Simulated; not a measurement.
DFT, PBE, plane waves, the program's default PAW files, spin-polarised: Fe(100) slab of 6 layers, 1x1, N adatom, atoms displaced (Fe6N), unrelaxed, 7 atoms, spin-polarised from a ferromagnetic start (3 μB on Fe). Basis and mesh were picked for this test and aren't claimed converged.

```yaml
cell: 2.87, 2.87, 18.77 Å; 90, 90, 90°
distance_to_the_nearest_atom: 2.03 to 2.50 Å
task: single point
k mesh: 8×8×1
hamiltonian.xc: pbe
kind_of_files: paw
scf.occupations.method: fermi_dirac
scf.occupations.width: 0.2 eV
output.forces: true
magnetization.spin_polarized: true
binding of workers (--pin): off
k-point pools (--kpoint-pools): 1
memory maximum (--max-ram): 8GiB
accuracy: medium (default)
basis.precision: auto (default)
basis.xc_grid: 2 (default)
scf.eigensolver.kind: auto (default)
scf.convergence.dr2_threshold: 1e-07 (default)
scf.lower_state_search: light (default)
k-points after symmetry (for each spin): 34
bands_at_the_start: 75
electrons: 101
plane waves at Γ: 3003
cutoff (eV): 420
FFT grid: 20×20×128
symmetry_operations: 1
```

One run each.

All on 4 threads. Base settings, kept where nothing else is said: scf.mixing.algorithm = auto (default), scf.mixing.preconditioner = auto (default) (scf.mixing.beta not set). The settings tried:
- scf.mixing.algorithm = broyden, scf.mixing.beta = 0.3
- the base settings
- scf.mixing.algorithm = broyden
- scf.mixing.preconditioner = none
- scf.mixing.preconditioner = ldos
- scf.mixing.algorithm = broyden, scf.mixing.beta = 0.1
- scf.mixing.algorithm = broyden, scf.mixing.preconditioner = kerker
- scf.mixing.algorithm = broyden, scf.mixing.preconditioner = none
- scf.mixing.preconditioner = local_kerker
- scf.mixing.algorithm = anderson
- scf.mixing.algorithm = msr1
- scf.mixing.preconditioner = kerker_dos
- scf.mixing.preconditioner = kerker

**Question.** Name the extremes by SCF iterations (all cycles of the run, searches included): fewest, most, and any that don't converge.

**Answer.** Fewest SCF iterations (all cycles of the run, searches included): the base settings (20); scf.mixing.algorithm = msr1 (20); scf.mixing.preconditioner = ldos (20). Most among those that reach the base run's result: scf.mixing.algorithm = broyden, scf.mixing.preconditioner = kerker (85). All converged.

| setting | SCF iterations (all cycles of the run, searches included) | applications of H to a band | end |
|---|---|---|---|
| the base settings | 20 | 196466 | converged |
| scf.mixing.algorithm = msr1 | 20 | 196466 | converged |
| scf.mixing.preconditioner = ldos | 20 | 196466 | converged |
| scf.mixing.preconditioner = local_kerker | 25 | 201668 | converged |
| scf.mixing.algorithm = anderson | 27 | 258433 | converged |
| scf.mixing.algorithm = broyden | 30 | 295006 | converged |
| scf.mixing.algorithm = broyden, scf.mixing.beta = 0.3 | 30 | 295006 | converged |
| scf.mixing.preconditioner = none | 33 | 271322 | converged |
| scf.mixing.algorithm = broyden, scf.mixing.preconditioner = none | 39 | 352245 | converged |
| scf.mixing.preconditioner = kerker | 52 | 425550 | converged |
| scf.mixing.algorithm = broyden, scf.mixing.beta = 0.1 | 52 | 1000829 | converged |
| scf.mixing.preconditioner = kerker_dos | 54 | 392288 | converged |
| scf.mixing.algorithm = broyden, scf.mixing.preconditioner = kerker | 85 | 965829 | converged |

12 planned settings were not run, for want of time.

Keys are those of the program.
